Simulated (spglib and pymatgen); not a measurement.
Simulated powder pattern, Fe Kα, λ = 1.93735 Å (kinematic, ideal powder, no thermal factors, no anomalous dispersion; the 14 strongest lines at most, above 1 %, up to 2θ = 90°):

```
2θ (°)  I/Imax (%)
------  ----------
19.15           49
19.18          100
25.93           51
34.97           38
37.94           95
37.99           32
38.94           26
40.19           36
42.53           23
42.88           43
45.98           31
46.23           27
49.22           28
50.29           34
```

Task: Pick the candidate that matches the pattern.
(A) K2Te, Fm-3m (No. 225), a = b = c = 8.1824 Å, α = β = γ = 90.00°
(B) K2Se, Fm-3m (No. 225), a = b = c = 7.6719 Å, α = β = γ = 90.00°
(C) K2Pt, Fm-3m (No. 225), a = b = c = 7.5629 Å, α = β = γ = 90.00°
(D) KAs, P2₁2₁2₁ (No. 19), a = 6.4480 Å, b = 6.7095 Å, c = 11.6450 Å, α = β = γ = 90.00°

Result: D, KAs, P2₁2₁2₁ (No. 19), a = 6.4480 Å, b = 6.7095 Å, c = 11.6450 Å, α = β = γ = 90.00°

Other candidates: K2Pt, DFT-relaxed, Materials Project mp-1062676; K2Te, DFT-relaxed, Materials Project mp-1747; K2Se, DFT-relaxed, Materials Project mp-8426.

Structure: Materials Project mp-713, relaxed with DFT. Worked out with spglib and pymatgen to 0.01 Å.
